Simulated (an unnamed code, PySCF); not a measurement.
Breaking a bond: B2, triplet.

- UKS-PBE = unrestricted PBE/cc-pVTZ run with the unnamed code
- UKS-PBE0 = unrestricted PBE0/cc-pVTZ in PySCF
- MRCISD+Q = FIC MRCISD+Q on CASSCF(6,8)/cc-pVTZ, frozen core (unnamed code)

Energies relative to the lowest point of each curve near equilibrium, in kJ/mol; the last columns give the difference from MRCISD+Q:

| R / Å | UKS-PBE | UKS-PBE0 | MRCISD+Q | UKS-PBE − MRCISD+Q | UKS-PBE0 − MRCISD+Q |
|---|---|---|---|---|---|
| 1.21 | 306.4 | 290.9 | 331.0 | -24.6 | -40.1 |
| 1.30 | 149.1 | 136.4 | 166.2 | -17.1 | -29.8 |
| 1.36 | 83.0 | 72.7 | 95.8 | -12.9 | -23.1 |
| 1.44 | 29.6 | 22.9 | 37.5 | -7.9 | -14.6 |
| 1.54 | 1.9 | 0.4 | 4.8 | -2.9 | -4.3 |
| 1.55 | 0.9 | 0.0 | 3.3 | -2.4 | -3.3 |
| 1.61 | 0.0 | 2.5 | 0.0 | 0.0 | 2.5 |
| 1.64 | 2.3 | 6.5 | 1.2 | 1.0 | 5.3 |
| 1.73 | 16.8 | 26.4 | 13.3 | 3.5 | 13.1 |
| 1.79 | 30.7 | 44.1 | 26.3 | 4.5 | 17.8 |

UKS-PBE is furthest from MRCISD+Q at 1.21 (-24.6 kJ/mol, below); its mean absolute difference over the points is 7.7 kJ/mol.

UKS-PBE0 is furthest from MRCISD+Q at 1.21 (-40.1 kJ/mol, below); its mean absolute difference over the points is 15.4 kJ/mol.

The scan ran from 1.21 to 6.50 Å; beyond the distances shown one of the unrestricted levels run for this scan, shown here or not, changes its spin distribution in one step. The unrestricted determinant behind UKS-PBE is spin-contaminated at 1.21 to 1.79 Å (<S²> up to 2.8, against 2.00 for a pure triplet). The unrestricted determinant behind UKS-PBE0 is spin-contaminated at 1.21 to 1.79 Å (<S²> up to 2.9, against 2.00 for a pure triplet). Also computed but left out beside MRCISD+Q, since their determinant holds another spin at the minimum (<S²> over 0.7 above the pure value): UHF, UCCSD, UCCSD(T), UHF/LANL2DZ, UHF/STO-3G.
